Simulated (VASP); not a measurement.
# CaGaSnH: molecular dynamics

Aim: follow CaGaSnH in time and read averages from the run. The start is a cell from a database of measured crystal structures.

Program: VASP 6.6.1. Level of theory: PBEsol; plane waves and PAW (Sn, Ga, Ca_pv, H). Results are calculated unless marked as measured.

### Step 1. Starting point

Symmetry: P3m1, No. 156, trigonal system. Conventional cell: a = 4.385 Å, b = 4.385 Å, c = 4.968 Å, α = 90.00°, β = 90.00°, γ = 120.00°. Sn has 3 Ga at 2.67 Å nearest. Nearest to Ga lie 1 H at 1.73 Å and 3 Sn at 2.67 Å. Nearest to Ca lie 3 H at 2.54 Å. Nearest to H lie 1 Ga at 1.73 Å and 3 Ca at 2.54 Å. Farther neighbours are not listed.

Structure file:

```xyz
4
Lattice="4.3852 0.0000 0.0000 -2.1926 3.7977 0.0000 0.0000 0.0000 4.9679" Properties=species:S:1:pos:R:3 pbc="T T T"
Sn    2.1926    1.2659    2.2182
Ga    0.0000    0.0000    3.0622
Ca    0.0000    2.5318    0.0000
H     0.0000    0.0000    4.7891
```

### Step 2. Relax the host

The later steps need the crystal at this functional's own lattice; a raised cutoff keeps the stress reliable while the cell changes.

Contents of INCAR:

```
SYSTEM = CaGaSnH
PREC = Accurate
ENCUT = 350
EDIFF = 1E-06
NELM = 120
ISMEAR = 0
SIGMA = 0.1
LREAL = .FALSE.
ALGO = Normal
GGA = PS
NBANDS = 14
LORBIT = 11
LWAVE = .FALSE.
LCHARG = .FALSE.
IBRION = 2
NSW = 40
ISIF = 3
EDIFFG = -0.02
POTIM = 0.4
```

Contents of POSCAR:

```
CaGaSnH
1.0
    4.3852000000      0.0000000000      0.0000000000
   -2.1926000000      3.7976946007      0.0000000000
    0.0000000000      0.0000000000      4.9679000000
Sn Ga Ca H
1 1 1 1
Direct
    0.6666666667      0.3333333333      0.4465000000
    0.0000000000      0.0000000000      0.6164000000
    0.3333333333      0.6666666667      0.0000000000
    0.0000000000      0.0000000000      0.9640000000
```

Contents of KPOINTS:

```
Automatic mesh
0
Gamma
4 4 3
0 0 0
```

Potentials, in the order of the species: Sn, Ga, Ca_pv and H (PBE family, release 64).

Launch:

```bash
$ export OMP_NUM_THREADS=5
$ mpirun -np 1 vasp_std
```

The log of the run:

```text
[banner, memory and clock lines left out]
running    1 mpi-ranks, on    1 nodes
 distrk:  each k-point on    1 cores,    1 groups
 distr:  one band on    1 cores,    1 groups
 Offloading initialized ...    1 GPUs detected
 POSCAR found type information on POSCAR SnGaCaH
 POSCAR found :  4 types and       4 ions
|                                                                             |
|               ----> ADVICE to this user running VASP <----                  |
|                                                                             |
|     You enforced a specific xc type in the INCAR file but a different       |
|     [... a line on the potential file left out ...]
|     I HOPE YOU KNOW WHAT YOU ARE DOING!                                     |
|                                                                             |

 LDA part: xc-table for (Slater+PW92), standard interpolation
 POSCAR, INCAR and KPOINTS ok, starting setup
 FFT: planning ... GRIDC
 FFT: planning ... GRID_SOFT
 FFT: planning ... GRID
 WAVECAR not read
 entering main loop
       N       E                     dE             d eps       ncg     rms          rms(c)
DAV:   1     0.668437387608E+02    0.66844E+02   -0.47818E+03   282   0.104E+03
DAV:   2    -0.714091958729E+01   -0.73985E+02   -0.69472E+02   252   0.269E+02
DAV:   3    -0.145366624741E+02   -0.73957E+01   -0.71817E+01   358   0.697E+01
DAV:   4    -0.148043241096E+02   -0.26766E+00   -0.26696E+00   294   0.137E+01
DAV:   5    -0.148155350283E+02   -0.11211E-01   -0.11210E-01   388   0.283E+00    0.477E+00
DAV:   6    -0.145751467592E+02    0.24039E+00   -0.19943E-01   400   0.306E+00    0.273E+00
DAV:   7    -0.145018565375E+02    0.73290E-01   -0.23641E-01   358   0.296E+00    0.459E-01
DAV:   8    -0.145027987990E+02   -0.94226E-03   -0.46369E-02   318   0.187E+00    0.143E-01
DAV:   9    -0.145029693385E+02   -0.17054E-03   -0.18231E-03   324   0.333E-01    0.866E-02
DAV:  10    -0.145030117565E+02   -0.42418E-04   -0.32003E-04   390   0.182E-01    0.337E-02
DAV:  11    -0.145030130440E+02   -0.12875E-05   -0.79376E-05   332   0.776E-02    0.687E-03
DAV:  12    -0.145030131430E+02   -0.99093E-07   -0.73066E-06   342   0.201E-02
   1 F= -.14503013E+02 E0= -.14503013E+02  d E =-.145030E+02
 curvature:   0.00 expect dE= 0.000E+00 dE for cont linesearch  0.000E+00
 trial: gam= 0.00000 g(F)=  0.221E-02 g(S)=  0.323E-01 ort = 0.000E+00 (trialstep = 0.100E+01)
 search vector abs. value=  0.345E-01
 bond charge predicted
       N       E                     dE             d eps       ncg     rms          rms(c)
DAV:   1    -0.145612759218E+02   -0.58263E-01   -0.11880E+00   294   0.179E+01    0.961E-01
DAV:   2    -0.145365970655E+02    0.24679E-01   -0.51668E-02   324   0.360E+00    0.499E-01
DAV:   3    -0.145268310276E+02    0.97660E-02   -0.23805E-02   334   0.246E+00    0.555E-02
DAV:   4    -0.145267088637E+02    0.12216E-03   -0.14617E-03   350   0.492E-01    0.347E-02
DAV:   5    -0.145266970637E+02    0.11800E-04   -0.72604E-05   376   0.679E-02    0.176E-02
DAV:   6    -0.145266983177E+02   -0.12540E-05   -0.85500E-06   362   0.321E-02    0.543E-03
DAV:   7    -0.145266986731E+02   -0.35540E-06   -0.11319E-06   198   0.160E-02
   2 F= -.14526699E+02 E0= -.14526698E+02  d E =-.236855E-01
[... from here on, the cycles between the ionic steps are left out ...]
   3 F= -.14529838E+02 E0= -.14529837E+02  d E =-.268244E-01
   4 F= -.14534738E+02 E0= -.14534738E+02  d E =-.490087E-02
   5 F= -.14543012E+02 E0= -.14543012E+02  d E =-.131749E-01
   6 F= -.14543720E+02 E0= -.14543720E+02  d E =-.138824E-01
   7 F= -.14544869E+02 E0= -.14544869E+02  d E =-.114920E-02
   8 F= -.14544992E+02 E0= -.14544992E+02  d E =-.127226E-02
   9 F= -.14545446E+02 E0= -.14545446E+02  d E =-.453453E-03
  10 F= -.14545492E+02 E0= -.14545492E+02  d E =-.499350E-03
 curvature:  -2.30 expect dE=-0.873E-04 dE for cont linesearch -0.179E-07
 trial: gam= 0.09347 g(F)=  0.292E-04 g(S)=  0.867E-05 ort = 0.189E-05 (trialstep = 0.239E+01)
 search vector abs. value=  0.423E-04
 bond charge predicted
       N       E                     dE             d eps       ncg     rms          rms(c)
DAV:   1    -0.145455166768E+02   -0.24331E-04   -0.55521E-03   384   0.130E+00    0.383E-02
DAV:   2    -0.145455556863E+02   -0.39010E-04   -0.78184E-04   276   0.250E-01    0.195E-02
DAV:   3    -0.145455459103E+02    0.97760E-05   -0.63481E-05   402   0.976E-02    0.656E-03
DAV:   4    -0.145455456528E+02    0.25755E-06   -0.32531E-06   306   0.241E-02
  11 F= -.14545546E+02 E0= -.14545546E+02  d E =-.540576E-04
 trial-energy change:   -0.000054  1 .order   -0.000054   -0.000091   -0.000017
 step:   2.9376(harm=  2.9376)  dis= 0.00136  next Energy=   -14.545548 (dE=-0.559E-04)
 reached required accuracy - stopping structural energy minimisation
```

Run time: 74 s. Hardware: 1 × NVIDIA H100 80GB HBM3, 81559 MiB with 1 MPI rank of AMD EPYC 7R13 (Zen 3), card shared with another run, shared host; peak memory 1.7 GiB.

Lines that name or quote the potential files are left out of all logs, and their timing lines are given in words.

Parts of OUTCAR (step 2):

```text
ion  position               nearest neighbor table
   1  0.667  0.333  0.447-   2 2.67   2 2.67   2 2.67   3 3.37   3 3.37   3 3.37   3 3.74   3 3.74
                             3 3.74
   2  0.000  0.000  0.616-   4 1.73   1 2.67   1 2.67   1 2.67   3 3.17   3 3.17   3 3.17
   3  0.333  0.667  0.000-   4 2.54   4 2.54   4 2.54   2 3.17   2 3.17   2 3.17   1 3.37   1 3.37
                             1 3.37   1 3.74   1 3.74   1 3.74
   4  0.000  0.000  0.964-   2 1.73   3 2.54   3 2.54   3 2.54

  LATTYP: Found a hexagonal cell.
 ALAT       =     4.3852000000
 C/A-ratio  =     1.1328787741

 Subroutine GETGRP returns: Found  6 space group operations
 (whereof  6 operations were pure point group operations)

The static configuration has the point symmetry C_3v.

 Found      9 irreducible k-points:

   k-points           NKPTS =      9   k-points in BZ     NKDIM =      9   number of bands    NBANDS=     14

   dimension x,y,z NGX =    28 NGY =   28 NGZ =   30
   dimension x,y,z NGXF=    56 NGYF=   56 NGZF=   60

   ENCUT  =  350.0 eV  25.72 Ry    5.07 a.u.   6.69  6.69  7.58*2*pi/ulx,y,z

   NELECT =      16.0000    total number of electrons

 k-points in reciprocal lattice and weights: Automatic mesh
   0.00000000  0.00000000  0.00000000       0.021
   0.25000000  0.00000000  0.00000000       0.125
   0.50000000  0.00000000  0.00000000       0.063
   0.25000000  0.25000000  0.00000000       0.125
   0.00000000  0.00000000  0.33333333       0.042
   0.25000000  0.00000000  0.33333333       0.125
   0.00000000  0.25000000  0.33333333       0.125
   0.50000000  0.00000000  0.33333333       0.125
   0.25000000  0.25000000  0.33333333       0.250

 average (electrostatic) potential at core
       1 -44.6292       2 -13.3583       3 -47.2849       4 -32.4008

 E-fermi :   4.0887

 k-point     1 :       0.0000    0.0000    0.0000
  band No.  band energies     occupation
    ...
      4      -6.4359      2.00000
      5      -0.6939      2.00000
      6       1.7883      2.00000
      7       3.1968      2.00000
      8       3.1968      2.00000
      9       4.8870      0.00000
     10       6.6821      0.00000
     11       6.6821      0.00000
     12       6.8937      0.00000
     13       7.0929      0.00000
    ...

 k-point     2 :       0.2500    0.0000    0.0000
  band No.  band energies     occupation
    ...
      4      -5.7919      2.00000
      5      -1.4056      2.00000
      6       1.2234      2.00000
      7       2.3072      2.00000
      8       2.5931      2.00000
      9       4.7258      0.00000
     10       6.4198      0.00000
     11       6.4824      0.00000
     12       6.5838      0.00000
     13       7.1596      0.00000
    ...

 k-point     3 :       0.5000    0.0000    0.0000
  band No.  band energies     occupation
    ...
      4      -4.4467      2.00000
      5      -3.2083      2.00000
      6       0.7656      2.00000
      7       2.1269      2.00000
      8       2.7889      2.00000
      9       4.4331      0.00000
     10       5.3613      0.00000
     11       6.2655      0.00000
     12       6.3344      0.00000
     13       7.6154      0.00000
    ...

  Total        0.0198079      0.0198079      0.0043257      0.0000000      0.0000000      0.0000000
  in kB        0.4074719      0.4074719      0.0889836      0.0000000      0.0000000      0.0000000
  external PRESSURE =       0.3013092 kB  Pullay stress =       0.0000000 kB

  energy-cutoff  :      350.00
  volume of cell :       77.88
      direct lattice vectors                 reciprocal lattice vectors
     4.348116823  0.000000000  0.000000000     0.229984621  0.132781683 -0.000000000
    -2.174058411  3.765579627 -0.000000000    -0.000000000  0.265563366 -0.000000000
     0.000000000  0.000000000  4.756843032    -0.000000000  0.000000000  0.210223460

 POSITION                                       TOTAL-FORCE (eV/Angst)
 -----------------------------------------------------------------------------------
      2.17406      1.25519      2.08893        -0.000000      0.000000      0.008605
      0.00000      0.00000      2.91521        -0.000000      0.000000      0.003385
     -0.00000      2.51039      4.73250         0.000000     -0.000000     -0.011813
      4.34812      0.00000      4.66185        -0.000000     -0.000000     -0.000177
 -----------------------------------------------------------------------------------
    total drift:                               -0.000000      0.000000      0.001062

  FREE ENERGIE OF THE ION-ELECTRON SYSTEM (eV)
  ---------------------------------------------------
  free  energy   TOTEN  =       -14.5455456528 eV

  energy  without entropy=      -14.5455456026  energy(sigma->0) =      -14.54554563

 reached required accuracy - stopping structural energy minimisation

 total charge
# of ion       s       p       d       tot
------------------------------------------
    1        1.378   1.948   0.075   3.401
    2        1.123   1.296   0.100   2.519
    3        0.170   6.129   0.507   6.806
    4        0.503   0.008   0.000   0.511
--------------------------------------------------
tot          3.174   9.381   0.682  13.237

[... 3 further parts left out ...]
```

CONTCAR:

```
CaGaSnH
    1.000000000000000
     4.3481168225290192    0.0000000000000000    0.0000000000000000
    -2.1740584112645096    3.7655796269564363   -0.0000000000000000
     0.0000000000000000    0.0000000000000000    4.7568430321381037
  Sn              Ga              Ca              H
     1     1     1     1
Direct
     0.6666666667000030    0.3333333332999970    0.4391428642312957
     0.0000000000000000    0.0000000000000000    0.6128455092489411
     0.3333333332999970    0.6666666667000030    0.9948817733852764
     1.0000000000000000    0.0000000000000000    0.9800298531344849
```

The gap is read on the k-mesh alone, so it is an upper bound where the band edges lie off the mesh. The PAW data sets were made with PBE, which is usual practice but a small mismatch for other functionals. The data sets Sn and Ga keep the semicore shell frozen, which is cheaper and a little less accurate. The run keeps the 6 symmetry operations of its start, so it cannot find a distortion of lower symmetry.

The steps of the relaxation:

```tsv
step	energy less that of the first step (eV)	largest force (eV/Å)	pressure (GPa)	volume (Å³)
1	0.0000	0.1780	-2.04	82.73
2	-0.0237	0.2119	-0.63	80.23
3	-0.0268	0.2295	0.15	79.03
4	-0.0317	0.1782	0.10	78.86
5	-0.0400	0.0816	-0.03	78.36
6	-0.0407	0.1182	-0.06	78.16
7	-0.0419	0.0414	0.01	77.99
8	-0.0420	0.0501	0.05	77.91
9	-0.0424	0.0217	-0.01	77.95
10	-0.0425	0.0210	-0.03	77.97
11	-0.0425	0.0118	0.03	77.88
```

```tsv
conventional cell, symmetrised	before	after	change
a (Å)	4.385	4.348	-0.8 %
b (Å)	4.385	4.348	-0.8 %
c (Å)	4.968	4.757	-4.2 %
volume (Å³/atom)	20.68	19.47	-5.9 %
```

The atoms that moved most (Å, as changes of fractional coordinates times the final cell):

```tsv
atom	dx	dy	dz	length
H4	0.000	0.000	0.076	0.076
Sn1	0.000	0.000	-0.035	0.035
Ca3	0.000	0.000	-0.024	0.024
Ga2	0.000	0.000	-0.017	0.017
```

The relaxed structure:

```
Sn Ga Ca H
1.0
     4.34812    0.00000    0.00000
    -2.17406    3.76558    0.00000
     0.00000    0.00000    4.75684
Sn Ga Ca H
1 1 1 1
Direct
  0.66667 0.33333 0.43914
  0.00000 0.00000 0.61285
  0.33333 0.66667 0.99488
  0.00000 0.00000 0.98003
```

A gap read on the k-mesh alone can miss the band edges.

Numbers from this step:

```
electronic cycles                               : 67
electrons                                       : 16
free energy (TOTEN)                             : -14.55 eV
Fermi energy                                    : 4.089 eV
labelled metallic, from the levels on this mesh : no
gap on the k-mesh                               : 0.6928 eV
least direct gap on the k-mesh                  : 1.644 eV
```

The run ended after 11 ionic steps, 0.043 eV below its first step, once forces and stress met EDIFFG = -0.02.

An edge changed by 4 % against the database cell.

### Step 3. Relax the host again, on a new basis

The volume changed by more than 5 %, so the plane waves of the start no longer fit; a second relaxation removes that error.

INCAR, as its differences from that of step 2:

```diff
@@ -15,3 +15,3 @@
 IBRION = 2
-NSW = 40
+NSW = 30
 ISIF = 3
```

Contents of POSCAR:

```
CaGaSnH
1.0
    4.3481168225      0.0000000000      0.0000000000
   -2.1740584113      3.7655796270      0.0000000000
    0.0000000000      0.0000000000      4.7568430321
Sn Ga Ca H
1 1 1 1
Direct
    0.6666666667      0.3333333333      0.4391428642
    0.0000000000      0.0000000000      0.6128455092
    0.3333333333      0.6666666667      0.9948817734
    0.0000000000      0.0000000000      0.9800298531
```

KPOINTS is that of step 2.

The log of the run:

```text
[banner, memory and clock lines left out]
running    1 mpi-ranks, on    1 nodes
 distrk:  each k-point on    1 cores,    1 groups
 distr:  one band on    1 cores,    1 groups
 Offloading initialized ...    1 GPUs detected
 POSCAR found type information on POSCAR SnGaCaH
 POSCAR found :  4 types and       4 ions
 [... a notice as in an earlier step ...]

 LDA part: xc-table for (Slater+PW92), standard interpolation
 POSCAR, INCAR and KPOINTS ok, starting setup
 FFT: planning ... GRIDC
 FFT: planning ... GRID_SOFT
 FFT: planning ... GRID
 WAVECAR not read
 entering main loop
       N       E                     dE             d eps       ncg     rms          rms(c)
DAV:   1     0.638514598639E+02    0.63851E+02   -0.46658E+03   282   0.103E+03
DAV:   2    -0.810495181342E+01   -0.71956E+02   -0.68141E+02   252   0.257E+02
DAV:   3    -0.145981699107E+02   -0.64932E+01   -0.62559E+01   352   0.651E+01
DAV:   4    -0.148353962190E+02   -0.23723E+00   -0.23595E+00   288   0.123E+01
DAV:   5    -0.148463363320E+02   -0.10940E-01   -0.10938E-01   402   0.252E+00    0.487E+00
DAV:   6    -0.146151198598E+02    0.23122E+00   -0.17143E-01   382   0.266E+00    0.281E+00
DAV:   7    -0.145401352640E+02    0.74985E-01   -0.22626E-01   324   0.294E+00    0.452E-01
DAV:   8    -0.145407771802E+02   -0.64192E-03   -0.47369E-02   306   0.178E+00    0.143E-01
DAV:   9    -0.145409490453E+02   -0.17187E-03   -0.19473E-03   318   0.340E-01    0.887E-02
DAV:  10    -0.145409856635E+02   -0.36618E-04   -0.36374E-04   390   0.188E-01    0.381E-02
DAV:  11    -0.145409749293E+02    0.10734E-04   -0.12201E-04   340   0.880E-02    0.754E-03
DAV:  12    -0.145409753437E+02   -0.41443E-06   -0.10477E-05   336   0.234E-02    0.331E-03
DAV:  13    -0.145409753210E+02    0.22695E-07   -0.13208E-06   180   0.802E-03
   1 F= -.14540975E+02 E0= -.14540975E+02  d E =-.145410E+02
 curvature:   0.00 expect dE= 0.000E+00 dE for cont linesearch  0.000E+00
 trial: gam= 0.00000 g(F)=  0.943E-05 g(S)=  0.575E-05 ort = 0.000E+00 (trialstep = 0.100E+01)
 search vector abs. value=  0.152E-04
 reached required accuracy - stopping structural energy minimisation
```

It took 15 s on 1 × NVIDIA H100 80GB HBM3, 81559 MiB with 1 MPI rank; peak memory 1.7 GiB.

Parts of OUTCAR (step 3):

```text
  LATTYP: Found a hexagonal cell.
 ALAT       =     4.3481168225
 C/A-ratio  =     1.0940007425

The static configuration has the point symmetry C_3v.

 Found      9 irreducible k-points:

   ENCUT  =  350.0 eV  25.72 Ry    5.07 a.u.   6.63  6.63  7.26*2*pi/ulx,y,z

   NELECT =      16.0000    total number of electrons

 E-fermi :   4.0887

 k-point     1 :       0.0000    0.0000    0.0000
  band No.  band energies     occupation
    ...
      4      -6.4359      2.00000
      5      -0.6929      2.00000
      6       1.7884      2.00000
      7       3.1968      2.00000
      8       3.1968      2.00000
      9       4.8869      0.00000
     10       6.6821      0.00000
     11       6.6821      0.00000
     12       6.8937      0.00000
     13       7.0929      0.00000
    ...

 k-point     2 :       0.2500    0.0000    0.0000
  band No.  band energies     occupation
    ...
      4      -5.7919      2.00000
      5      -1.4052      2.00000
      6       1.2238      2.00000
      7       2.3072      2.00000
      8       2.5931      2.00000
      9       4.7258      0.00000
     10       6.4199      0.00000
     11       6.4824      0.00000
     12       6.5838      0.00000
     13       7.1596      0.00000
    ...

  Total        0.0148554      0.0148554     -0.0124442     -0.0000000      0.0000000     -0.0000000
  in kB        0.3055929      0.3055929     -0.2559926     -0.0000000      0.0000000     -0.0000000
  external PRESSURE =       0.1183977 kB  Pullay stress =       0.0000000 kB

  energy-cutoff  :      350.00
  volume of cell :       77.88
      direct lattice vectors                 reciprocal lattice vectors
     4.348116822  0.000000000  0.000000000     0.229984621  0.132781683 -0.000000000
    -2.174058411  3.765579627  0.000000000     0.000000000  0.265563366  0.000000000
     0.000000000  0.000000000  4.756843032     0.000000000 -0.000000000  0.210223460

 POSITION                                       TOTAL-FORCE (eV/Angst)
 -----------------------------------------------------------------------------------
      2.17406      1.25519      2.08893         0.000000      0.000000      0.008834
      0.00000      0.00000      2.91521        -0.000000      0.000000      0.001661
     -0.00000      2.51039      4.73250        -0.000000      0.000000     -0.012612
      0.00000      0.00000      4.66185         0.000000      0.000000      0.002117
 -----------------------------------------------------------------------------------
    total drift:                               -0.000001      0.000000     -0.000049

  FREE ENERGIE OF THE ION-ELECTRON SYSTEM (eV)
  ---------------------------------------------------
  free  energy   TOTEN  =       -14.5409753210 eV

  energy  without entropy=      -14.5409752710  energy(sigma->0) =      -14.54097530

[... 6 parts as in an earlier step ...]

[... 6 further parts left out ...]
```

CONTCAR:

```
CaGaSnH
    1.000000000000000
     4.3481168224999998    0.0000000000000000    0.0000000000000000
    -2.1740584112999999    3.7655796270000002    0.0000000000000000
     0.0000000000000000    0.0000000000000000    4.7568430320999999
  Sn              Ga              Ca              H
     1     1     1     1
Direct
     0.6666666667000030    0.3333333332999970    0.4391428642000008
     0.0000000000000000    0.0000000000000000    0.6128455091999996
     0.3333333332999970    0.6666666667000030    0.9948817734000031
     0.0000000000000000    0.0000000000000000    0.9800298530999996
```

Little changed from the start: no atom moved by 0.005 Å and no cell edge by 0.1 %.

Numbers from this step:

```
electronic cycles   : 13
free energy (TOTEN) : -14.54 eV
```

The start already met the threshold, so nothing moved.

[end of part 1 of 3]

[Lines on the potential files, build, host, timing and source positions are cut from VASP's logs without a mark.]

[Logs are printed without paths, hosts, clocks, repeated set-up lines and the standing remarks that a program may print on its own settings, such as how far it seeks lower states.]

[Hosts, paths, dates, database ids (printed as entryN), source tags and the programs' standing remarks are cut or masked in the printed files.]

[Runs that stopped without an error message from VASP are left out.]
